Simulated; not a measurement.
Subject: the reaction energy. Reaction: 3 TaN (Pm-3m) + Ta (bcc) → Ta4N3 (Pm-3m). A negative value means that the right-hand side lies lower.

Ta4N3 (Pm-3m), 7 atoms in the cell; this is a structure built by hand that this text hasn't matched to a measured one; metallic (partly filled levels) with PBE, k-point mesh 8×8×8 on the run's own vectors.
```xyz
7
Lattice="4.3751 0.0000 0.0000 0.0000 4.3751 0.0000 0.0000 0.0000 4.3751" Properties=species:S:1:pos:R:3 pbc="T T T"
Ta     0.0000     2.1876     2.1876
Ta     0.0000     0.0000     0.0000
N      2.1876     0.0000     0.0000
Ta     2.1876     2.1876     0.0000
N      0.0000     2.1876     0.0000
Ta     2.1876     0.0000     2.1876
N      0.0000     0.0000     2.1876
```

TaN (Pm-3m), 6 atoms in the cell; this is a structure built by hand that this text hasn't matched to a measured one; metallic (partly filled levels) with PBE, k-point mesh 8×8×8 on the run's own vectors.
```xyz
6
Lattice="4.2496 0.0000 0.0000 0.0000 4.2496 0.0000 0.0000 0.0000 4.2496" Properties=species:S:1:pos:R:3 pbc="T T T"
Ta     0.0000     2.1248     2.1248
N      2.1248     0.0000     0.0000
Ta     2.1248     2.1248     0.0000
N      0.0000     2.1248     0.0000
Ta     2.1248     0.0000     2.1248
N      0.0000     0.0000     2.1248
```

Ta (bcc, Im-3m), 1 atom in the cell, k-point mesh 26×26×26 on the run's own vectors. Conventional cell: a = b = c = 3.320 Å, α = β = γ = 90.00°.

Computed with an electronic-structure code (plane waves, PAW), the program's default PAW set, cutoff 500 eV. The structures are at rest with PBE; other levels are single points on them. Neutral cells; Fermi-Dirac smearing of at most 0.10 eV in the solids, energies taken to zero width. The lattices are those relaxed with PBE, so at other levels the solids can be strained. A dispersion term (D3(BJ), or D4 for r2SCAN) was computed beside these levels and is taken off wherever the name lacks it. Nuclei at rest; no vibrational terms. The structures are the rest points that the relaxations reached, not proven lowest. The runs are scalar-relativistic, without spin-orbit coupling.

Problem. Estimate the value that r2SCAN returns for this input.

Solution. -2.05 eV, for 3 TaN (Pm-3m) + Ta (bcc) → Ta4N3 (Pm-3m).

The program is a first-principles code.
